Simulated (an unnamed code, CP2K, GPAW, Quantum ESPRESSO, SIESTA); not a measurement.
## Code comparison for HgRuO3 (P1, 5 atoms in the cell)

Self-consistent single point.

```xyz
5
Lattice="3.9443 0.0000 0.0000 0.0000 3.9443 0.0000 0.0000 0.0000 3.9443" Properties=species:S:1:pos:R:3 pbc="T T T"
Hg     0.0806     0.0763     0.0929
Ru     1.9826     1.9120     2.0006
O      1.8971     2.0355    -0.0340
O      0.0382     1.9361     1.9249
O      1.9180    -0.0434     1.9321
```

Shared settings, as the unnamed code writes them: kpoints.mp_grid.grid = 5 5 5; scf.occupations.method = fermi_dirac; scf.occupations.width = 0.136 eV. Potentials and cutoffs stand in the table.

```tsv
code	model	pressure (GPa)	largest force (eV/Å)	cutoff
SIESTA	LDA PW92, numerical atomic orbitals TZP, PseudoDojo LDA standard norm-conserving potentials (rewritten from UPF to PSML)	-16.40	0.680	grid 300 Ry
unnamed code	LDA (PW92), PAW files made with PBE	-14.74	0.619	default
GPAW	LDA (Perdew-Wang 92), GPAW PAW datasets LDA (gpaw-data 1.0.1)	–	0.567	950 eV
Quantum ESPRESSO	LDA (PZ), GBRV 1.5 ultrasoft (LDA) pseudopotentials	-13.72	0.646	40 Ry
CP2K	LDA (Pade form), GPW, DZVP-MOLOPT-SR-GTH basis, GTH-PADE potentials (GTH_POTENTIALS)	-13.27	0.631	grid 500 Ry
```

Size of the force on each atom (eV/Å): Sizes of forces hide their directions.

| code | Hg1 | Ru2 | O3 | O4 | O5 |
|---|---|---|---|---|---|
| SIESTA | 0.258 | 0.648 | 0.461 | 0.680 | 0.182 |
| unnamed code | 0.332 | 0.619 | 0.431 | 0.559 | 0.252 |
| GPAW | 0.330 | 0.567 | 0.401 | 0.503 | 0.275 |
| Quantum ESPRESSO | 0.345 | 0.646 | 0.453 | 0.576 | 0.249 |
| CP2K | 0.314 | 0.631 | 0.436 | 0.603 | 0.228 |

A dash marks a value that a program does not give, or that is left out as unsure.

On the unnamed code's run: spin-orbit coupling is off. Spin polarisation is off.

The spread over the programs that give each value: pressure within 3.13 GPa; largest force within 0.113 eV/Å.

SIESTA and CP2K use small atom-centred bases, whose incompleteness enters pressures, forces and empty levels differently from a plane-wave cutoff. The unnamed code's pressure is given at a fixed set of plane waves, as the other plane-wave codes print theirs; with its correction for the finite basis it is -14.12 GPa (the shift of 0.61 GPa shows how far the cutoff is from converged). The pressure of GPAW is left out: its cutoff lies under the one at which its stress was checked. The same LDA comes in different parametrisations, which differ slightly. In the pressure, SIESTA (by 2.17) lies more than 1 GPa from the median of the plane-wave programs. In the force vectors, SIESTA (by 0.274) and GPAW (by 0.126) lie more than 0.08 eV/Å from the median of the plane-wave programs.

The starting cell comes from a database of computed structures (which also holds hypothetical and non-ambient phases and stackings), without a prior relaxation at this level. Its atoms were displaced at random from the sites of space group no. 221.

Keys are those of the unnamed code.
